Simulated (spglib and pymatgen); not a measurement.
Space group Cmcm (No. 63); a = 4.6298 Å, b = 17.3545 Å, c = 12.1393 Å, α = 90.00°, β = 90.00°, γ = 90.00°

```csv
atom,site,symmetry,x,y,z
Cs,4c,m2m,0.0000,0.2526,0.2500
Nd,4a,2/m..,0.0000,0.0000,0.0000
Cd,4c,m2m,0.0000,0.5386,0.2500
Te,8f,m..,0.0000,0.6231,0.0515
Te,4c,m2m,0.0000,0.0643,0.7500
```

**Question.** Compute the powder pattern for Fe Kα radiation (λ = 1.93735 Å).

**Answer.** Simulated powder pattern, Fe Kα, λ = 1.93735 Å (kinematic, ideal powder, no thermal factors, no anomalous dispersion; the 30 strongest lines at most, above 1 %, up to 2θ = 90°):

```csv
2θ (°),I/Imax (%),hkl
12.82,62,(020)
22.46,6.8,(022)
30.63,24,(023)
31.09,29,(130)
31.86,22,(042)
32.47,100,(131)
36.35,51,(132)
37.23,41,(004)
37.66,18,(113)
39.53,8.5,(024)
40.83,9.5,(150)
42.12,10,(133)
43.55,18,(062)
45.11,45,(152)
45.85,9.7,(044)
49.47,32,(200)
50.05,11,(153)
53.53,8.6,(171)
56.61,11,(082)
57.45,36,(135)
59.32,7.7,(223)
60.06,7.3,(242)
60.49,23,(173)
63.51,18,(204)
68.00,10,(262)
70.98,8.2,(0 10 2)
78.46,8.5,(282)
81.77,7.8,(331)
85.11,7.4,(048)
89.70,7.2,(352)
```

The structure is the DFT-relaxed one (GGA, GGA+U or r2SCAN) of Materials Project entry mp-1103178. Worked out with spglib and pymatgen to 0.01 Å.
